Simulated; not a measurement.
**Transmission past a defect: armchair graphene nanoribbon (N = 6, H edges), O in place of one C**

Aim: how much does this defect scatter, and at which energies?

Calculated with an electronic-structure code; DFT PBE, plane waves, PAW; relaxation of a wire's period, in the first sound run; inputs show where later runs differ.

This is a report of a sequence of runs, with most program output left out.

## 1. Set-up

The cell holds 16 atoms: 12 C and 4 H. Cell: a = 15.002 Å, b = 7.000 Å, c = 4.260 Å, α = 90.0°, β = 90.0°, γ = 90.0°. Vacuum lies along a and b. The structure's axis is c.

Coordinates:

```cif
data_structure
_symmetry_space_group_name_H-M 'P 1'
_symmetry_Int_Tables_number 1
_cell_length_a 15.0020
_cell_length_b 7.0000
_cell_length_c 4.2600
_cell_angle_alpha 90.000
_cell_angle_beta 90.000
_cell_angle_gamma 90.000
_cell_volume 447.36
loop_
_atom_site_label
_atom_site_type_symbol
_atom_site_fract_x
_atom_site_fract_y
_atom_site_fract_z
_atom_site_occupancy
C1 C 0.29507 0.50000 0.00000 1
C2 C 0.45902 0.50000 0.00000 1
C3 C 0.62296 0.50000 0.00000 1
C4 C 0.29507 0.50000 0.33333 1
C5 C 0.45902 0.50000 0.33333 1
C6 C 0.62296 0.50000 0.33333 1
H7 H 0.76670 0.50000 0.37441 1
H8 H 0.23330 0.50000 0.45892 1
C9 C 0.37704 0.50000 0.50000 1
C10 C 0.54099 0.50000 0.50000 1
C11 C 0.70493 0.50000 0.50000 1
C12 C 0.37704 0.50000 0.83333 1
C13 C 0.54099 0.50000 0.83333 1
C14 C 0.70493 0.50000 0.83333 1
H15 H 0.23330 0.50000 0.87441 1
H16 H 0.76670 0.50000 0.95892 1
```

## 2. The relaxed wire

Band widths follow the bond lengths, so the wire is relaxed first. The atoms and the third cell vector are free; the box across stays fixed as vacuum. A Fermi-Dirac smearing is set since the result may be a metal. The pressure printed is a third of the stress's trace over the whole box, vacuum included; only the stress along the axis is relaxed.

Input file input.yaml:

```yaml
crystal:
  lattice:
    - [15.002, 0.0, 0.0]
    - [0.0, 7.0, 0.0]
    - [0.0, 0.0, 4.26]
  atoms:
    - { symbol: C, position: [0.295070469, 0.5, 0.0] }
    - { symbol: C, position: [0.459016086, 0.5, 0.0] }
    - { symbol: C, position: [0.622961703, 0.5, 0.0] }
    - { symbol: C, position: [0.295070469, 0.5, 0.333333333] }
    - { symbol: C, position: [0.459016086, 0.5, 0.333333333] }
    - { symbol: C, position: [0.622961703, 0.5, 0.333333333] }
    - { symbol: H, position: [0.766702755, 0.5, 0.374413146] }
    - { symbol: H, position: [0.233302226, 0.5, 0.458920188] }
    - { symbol: C, position: [0.377043278, 0.5, 0.5] }
    - { symbol: C, position: [0.540988895, 0.5, 0.5] }
    - { symbol: C, position: [0.704934512, 0.5, 0.5] }
    - { symbol: C, position: [0.377043278, 0.5, 0.833333333] }
    - { symbol: C, position: [0.540988895, 0.5, 0.833333333] }
    - { symbol: C, position: [0.704934512, 0.5, 0.833333333] }
    - { symbol: H, position: [0.233302226, 0.5, 0.874413146] }
    - { symbol: H, position: [0.766702755, 0.5, 0.958920188] }
kpoints:
  mp_grid: { grid: [1, 1, 19] }
scf:
  occupations: { method: fermi_dirac, width: 0.05 }
hamiltonian:
  xc: pbe
relax:
  cell: { fix: [a, b, alpha, beta, gamma] }
  max_steps: 60
```

Command:

```bash
> dft run input.yaml --threads 4 --pin off --max-ram 16384MiB --backend cpu --events-out ev --progress --plain --runs-dir out
```

Wall time 17 s (4 threads of Arm Neoverse V1, shared host); peak memory 0.87 GiB.

Step by step:

```
step  energy less that of the first step (eV)  largest force component (eV/Å)  pressure (GPa)  volume (Å³)
   1                                   0.0000                          2.2187            0.41       447.36
   2                                  -0.2095                          0.5990            0.11       452.00
   3                                  -0.2269                          0.0816            0.07       452.64
   4                                  -0.2271                          0.0328            0.03       452.82
   5                                  -0.2271                          0.0034            0.03       452.80
  6*                                  -0.2324                          0.0028            0.05       452.80
```

Relaxation steps marked * repeat the geometry before them on a plane-wave basis chosen anew for their cell, so energy and pressure can jump there.

Forces are held to the 8 operations that the run works with; a distortion that breaks them can't arise in this run.

```
cell as run  before  after  change
      c (Å)   4.260  4.312  +1.2 %
```

The atoms that moved most (Å, along periodic axes as changes of fractional coordinates times the final cell, across vacuum about the mean position):

```
atom      dx     dy      dz  length
  H8  -0.006  0.000  -0.059   0.060
 H16   0.006  0.000  -0.059   0.060
 H15  -0.006  0.000   0.059   0.060
  H7   0.006  0.000   0.059   0.060
  C1   0.027  0.000   0.031   0.041
 C11  -0.027  0.000   0.031   0.041
  C4   0.027  0.000  -0.031   0.041
 C14  -0.027  0.000  -0.031   0.041
```

Final coordinates:

```cif
data_structure
_symmetry_space_group_name_H-M 'P 1'
_symmetry_Int_Tables_number 1
_cell_length_a 15.0020
_cell_length_b 7.0000
_cell_length_c 4.3118
_cell_angle_alpha 90.000
_cell_angle_beta 90.000
_cell_angle_gamma 90.000
_cell_volume 452.80
loop_
_atom_site_label
_atom_site_type_symbol
_atom_site_fract_x
_atom_site_fract_y
_atom_site_fract_z
_atom_site_occupancy
C1 C 0.29687 0.50000 0.00708 1
C2 C 0.45862 0.50000 0.00044 1
C3 C 0.62320 0.50000 0.99831 1
C4 C 0.29687 0.50000 0.32626 1
C5 C 0.45862 0.50000 0.33290 1
C6 C 0.62320 0.50000 0.33502 1
H7 H 0.76709 0.50000 0.38818 1
H8 H 0.23291 0.50000 0.44516 1
C9 C 0.37680 0.50000 0.49831 1
C10 C 0.54138 0.50000 0.50044 1
C11 C 0.70313 0.50000 0.50708 1
C12 C 0.37680 0.50000 0.83502 1
C13 C 0.54138 0.50000 0.83290 1
C14 C 0.70313 0.50000 0.82626 1
H15 H 0.23291 0.50000 0.88818 1
H16 H 0.76709 0.50000 0.94516 1
```

Numbers from this step:

| Quantity | Value |
| --- | --- |
| cell length along the wire | 4.312 Å |

The cell's length comes to 4.312 Å with spin left out.

## 3. The perfect wire

This step: DFT PBE, plane waves, PAW; channels and complex bands of a perfect wire.

At the relaxed period the Bloch states of the perfect wire are found at each energy: those that move forward count the open channels, and those that decay describe how a disturbance dies away inside the wire itself. An energy step of 0.035 eV is under the 0.039 eV that the program asks for its thermal average at 300 K.

Input file input.yaml:

```yaml
crystal:
  lattice:
    - [15.002, 0.0, 0.0]
    - [0.0, 7.0, 0.0]
    - [0.0, 0.0, 4.3118171756]
  atoms:
    - { symbol: C, position: [0.296865116, 0.5, 0.007077224] }
    - { symbol: C, position: [0.458616958, 0.5, 0.000435019] }
    - { symbol: C, position: [0.623195498, 0.5, 0.998311204] }
    - { symbol: C, position: [0.296865116, 0.5, 0.326256109] }
    - { symbol: C, position: [0.458616958, 0.5, 0.332898314] }
    - { symbol: C, position: [0.623195498, 0.5, 0.33502213] }
    - { symbol: H, position: [0.767085672, 0.5, 0.38817803] }
    - { symbol: H, position: [0.232914328, 0.5, 0.445155303] }
    - { symbol: C, position: [0.376804502, 0.5, 0.498311204] }
    - { symbol: C, position: [0.541383042, 0.5, 0.500435019] }
    - { symbol: C, position: [0.703134884, 0.5, 0.507077224] }
    - { symbol: C, position: [0.376804502, 0.5, 0.83502213] }
    - { symbol: C, position: [0.541383042, 0.5, 0.832898314] }
    - { symbol: C, position: [0.703134884, 0.5, 0.826256109] }
    - { symbol: H, position: [0.232914328, 0.5, 0.88817803] }
    - { symbol: H, position: [0.767085672, 0.5, 0.945155303] }
kpoints:
  mp_grid: { grid: [1, 1, 19] }
scf:
  occupations: { method: fermi_dirac, width: 0.05 }
hamiltonian:
  xc: pbe
output:
  transmission:
    e_range: [-1.26, 1.26]
    de: 0.035
    kmesh: [1, 1]
    reduced_basis: true
    leads: [[0, 0]]
basis:
  ecutwfc: "350 eV"
```

Run time: 20 min. Hardware: 4 threads; peak memory 5.3 GiB.

Numbers from this step:

* channels at the energy nearest the Fermi level, one spin: 0
* conductance of the lead as this run defines it: 9.37e-10 G₀
* slowest decay in the lead at the energy nearest the Fermi level: 0.0857 Å⁻¹
* band gap: 1.112 eV

The open channels of the lead, one spin by energy, zero at the Fermi level:

energy (eV), open channels of the lead, one spin and a bar:
```
   -1.190       1.00 ##############################
   -1.085       1.00 ##############################
   -1.015       1.00 ##############################
   -0.910       1.00 ##############################
   -0.805       1.00 ##############################
   -0.700       1.00 ##############################
   -0.595       1.00 ##############################
   -0.490       0.00 
   -0.385       0.00 
   -0.315       0.00 
   -0.210       0.00 
   -0.105       0.00 
    0.000       0.00 
    0.105       0.00 
    0.210       0.00 
    0.315       0.00 
    0.385       0.00 
    0.490       0.00 
    0.595       1.00 ##############################
    0.700       1.00 ##############################
    0.805       1.00 ##############################
    0.910       1.00 ##############################
    1.015       1.00 ##############################
    1.085       1.00 ##############################
    1.190       1.00 ##############################
```

The slowest values at each energy, most degenerate partners merged, listed up to 1.5 1/Å. The Im kz of the slowest decaying states by energy, zero at the Fermi level:

```
energy (eV)  decay 1 (Å⁻¹)  decay 2 (Å⁻¹)  decay 3 (Å⁻¹)  decay 4 (Å⁻¹)
     -1.190          0.170          0.468          0.479          0.486
     -1.015          0.182          0.476          0.489          0.500
     -0.805          0.193          0.484          0.500          0.509
     -0.595          0.200          0.491          0.509          0.512
     -0.385         0.0633          0.204          0.497          0.509
     -0.210         0.0800          0.204          0.501          0.503
      0.000         0.0857          0.202          0.492          0.505
      0.210         0.0789          0.197          0.477          0.509
      0.385         0.0607          0.191          0.461          0.511
      0.595          0.180          0.438          0.513          0.535
      0.805          0.166          0.408          0.514          0.536
      1.015          0.146          0.371          0.514          0.535
      1.190          0.123          0.331          0.513          0.534
```

By hand: a barrier of this wire, of length L, would pass T ∝ exp(−2κL) at this energy; with κ = 0.0857 Å⁻¹ one decade takes ln 10 / (2κ) = 13.4 Å.

At the computed energy nearest the Fermi level there are 0 channels a spin, and the thermal average gives 9.4e-10 G₀; the gap is 1.11 eV.

## 4. Relaxing the junction

This step: DFT PBE, plane waves, PAW; relaxation of a junction in a wire, ends held.

System of this step: armchair graphene nanoribbon (N = 6, H edges), O in place of one C. The cell holds 112 atoms: 83 C, 28 H and 1 O. Its edges and angles: a = 15.002 Å, b = 7.000 Å, c = 30.183 Å, α = 90.0°, β = 90.0°, γ = 90.0°. Regions: held atoms, 64 atoms (48 C and 16 H); free atoms, 48 atoms (35 C, 12 H and 1 O). Vacuum lies along a and b. The structure's axis is c.

48 atoms at the defect are free to relax, while 64 stay where the perfect wire has them, so that the ends still repeat as a lead. The cutoff is set under the files' recommended one to save time.

Input file input.yaml:

```yaml
crystal:
  lattice:
    - [15.002, 0.0, 0.0]
    - [0.0, 7.0, 0.0]
    - [0.0, 0.0, 30.1827202293]
  atoms:
    - { symbol: C, position: [0.296865116, 0.5, 0.001011032] }
    - { symbol: C, position: [0.458616958, 0.5, 6.2146e-05] }
    - { symbol: C, position: [0.623195498, 0.5, 0.999758743] }
    - { symbol: C, position: [0.296865116, 0.5, 0.046608016] }
    - { symbol: C, position: [0.458616958, 0.5, 0.047556902] }
    - { symbol: C, position: [0.623195498, 0.5, 0.047860304] }
    - { symbol: H, position: [0.767085672, 0.5, 0.055454004] }
    - { symbol: H, position: [0.232914328, 0.5, 0.063593615] }
    - { symbol: C, position: [0.376804502, 0.5, 0.071187315] }
    - { symbol: C, position: [0.541383042, 0.5, 0.071490717] }
    - { symbol: C, position: [0.703134884, 0.5, 0.072439603] }
    - { symbol: C, position: [0.376804502, 0.5, 0.119288876] }
    - { symbol: C, position: [0.541383042, 0.5, 0.118985473] }
    - { symbol: C, position: [0.703134884, 0.5, 0.118036587] }
    - { symbol: H, position: [0.232914328, 0.5, 0.126882576] }
    - { symbol: H, position: [0.767085672, 0.5, 0.135022186] }
    - { symbol: C, position: [0.296865116, 0.5, 0.143868175] }
    - { symbol: C, position: [0.458616958, 0.5, 0.142919288] }
    - { symbol: C, position: [0.623195498, 0.5, 0.142615886] }
    - { symbol: C, position: [0.296865116, 0.5, 0.189465158] }
    - { symbol: C, position: [0.458616958, 0.5, 0.190414045] }
    - { symbol: C, position: [0.623195498, 0.5, 0.190717447] }
    - { symbol: H, position: [0.767085672, 0.5, 0.198311147] }
    - { symbol: H, position: [0.232914328, 0.5, 0.206450758] }
    - { symbol: C, position: [0.376804502, 0.5, 0.214044458] }
    - { symbol: C, position: [0.541383042, 0.5, 0.21434786] }
    - { symbol: C, position: [0.703134884, 0.5, 0.215296746] }
    - { symbol: C, position: [0.376804502, 0.5, 0.262146019] }
    - { symbol: C, position: [0.541383042, 0.5, 0.261842616] }
    - { symbol: C, position: [0.703134884, 0.5, 0.26089373] }
[... 76 atom lines left out ...]
    - { symbol: C, position: [0.703134884, 0.5, 0.929582461] }
    - { symbol: C, position: [0.376804502, 0.5, 0.976431733] }
    - { symbol: C, position: [0.541383042, 0.5, 0.976128331] }
    - { symbol: C, position: [0.703134884, 0.5, 0.975179444] }
    - { symbol: H, position: [0.232914328, 0.5, 0.984025433] }
    - { symbol: H, position: [0.767085672, 0.5, 0.992165043] }
magnetization:
  spin_polarized: true
kpoints:
  mp_grid: { grid: [1, 1, 1] }
scf:
  occupations: { method: fermi_dirac, width: 0.1 }
hamiltonian:
  xc: pbe
relax:
  constraints:
    - { sites: [0, 1, 2, 3, 4, 5, 6, 7, 8, 9, 10, 11, 12, 13, 14, 15, 16, 17, 18, 19, 20, 21, 22, 23, 24, 25, 26, 27, 28, 29, 30, 31, 80, 81, 82, 83, 84, 85, 86, 87, 88, 89, 90, 91, 92, 93, 94, 95, 96, 97, 98, 99, 100, 101, 102, 103, 104, 105, 106, 107, 108, 109, 110, 111] }
  f_tol: 0.06
  max_steps: 35
basis:
  ecutwfc: "350 eV"
```

Run time: 2.7 min. Hardware: 4 threads; peak memory 3.9 GiB.

Step by step:

```
step  energy less that of the first step (eV)  largest force component (eV/Å)
   1                                   0.0000                          3.3690
   2                                  -0.3145                          1.8061
   3                                  -0.4256                          0.2164
   4                                  -0.4308                          0.1159
   5                                  -0.4317                          0.0482
```

Forces are held to the 2 operations that the run works with; a distortion that breaks them can't arise in this run.

The atoms that moved most (Å):

```
atom     dx     dy      dz  length
 H56  0.097  0.000   0.145   0.174
 C53  0.107  0.000  -0.034   0.112
 H47  0.010  0.000   0.106   0.107
 C49  0.040  0.000   0.053   0.067
 O57  0.053  0.000   0.038   0.066
 C60  0.033  0.000   0.036   0.049
 C54  0.043  0.000  -0.009   0.043
 C62  0.043  0.000   0.003   0.043
```

This step gave:

| Item | Value |
| --- | --- |
| energy at zero smearing | -21830.4311 eV |

The largest force component on a free atom ends at 0.048 eV/Å, under the limit of 0.06. O ends nearest to C at 1.45 Å, C at 1.46 Å and C at 1.50 Å.

[end of part 1 of 2]

[Logs are printed without paths, hosts, clocks, repeated set-up lines and the standing remarks that a program may print on its own settings, such as how far it seeks lower states.]

[Hosts, paths, dates, database ids (printed as entryN), source tags and the programs' standing remarks are cut or masked in the printed files.]
